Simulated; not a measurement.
Relaxation path of Ga(Me)3(NH3) (multiplicity 3). Level of theory: B3LYP (VWN5)/def2-TZVP, unrestricted.

```xyz
17

Ga    -0.2910     0.1436     0.2495
C      0.0474     2.1334    -0.0534
H      0.9083     2.2812    -0.7370
H      0.2309     2.6690     0.8177
H     -0.8166     2.6263    -0.5129
C      0.4343    -0.6984     1.9446
H      0.9388    -0.0037     2.5824
H      1.1004    -1.5360     1.8168
H     -0.4175    -1.1433     2.5658
C     -1.8518    -0.7469    -0.7656
H     -2.5858    -0.0195    -1.0771
H     -2.3743    -1.4910    -0.0950
H     -1.5535    -1.2315    -1.6169
N      1.3368    -0.6333    -1.1367
H      1.5139    -1.6584    -1.0148
H      2.2423    -0.1954    -0.9061
H      1.1374    -0.4962    -2.0614
```
Charge 0, spin multiplicity 3.

Energy above the end point at the optimiser's evaluations (trial steps that it rejected included):

```
evaluation | kcal/mol
        1 | ############################## 72.19
        4 | ################ 37.76
        8 | ######## 18.99
       11 | ### 6.74
       14 | # 2.37
       17 | # 1.44
       21 |  1.04
       24 |  0.83
       27 |  0.56
       30 |  0.22
       34 |  0.03
       37 |  0.02
       40 |  0.01
       43 |  0.01
       47 |  0.00
       50 |  0.00
       53 |  0.00
       56 |  0.00
       60 |  0.00
       63 |  0.00
```

Distances along the way (Å):

```json
[
 {"evaluation": "1", "C2–H16": "3.31", "Ga1–C2": "2.04"},
 {"evaluation": "13", "C2–H16": "3.52", "Ga1–C2": "4.15"},
 {"evaluation": "25", "C2–H16": "3.01", "Ga1–C2": "4.77"},
 {"evaluation": "38", "C2–H16": "2.58", "Ga1–C2": "4.78"},
 {"evaluation": "50", "C2–H16": "2.58", "Ga1–C2": "4.89"},
 {"evaluation": "63", "C2–H16": "2.58", "Ga1–C2": "4.87"}
]
```

Outcome: it ends as a complex of C2H9GaN + CH3 (closest contact C2···H16 2.6 Å); very flat minimum (lowest mode 15 cm⁻¹; its symmetry is not resolved) (C1). Which piece holds the spin is not read from the run. Distances between the pieces and their soft modes are only loosely converged. At this level the state lies 72.9 kcal/mol above the end found at multiplicity 1. <S²> = 2.00.
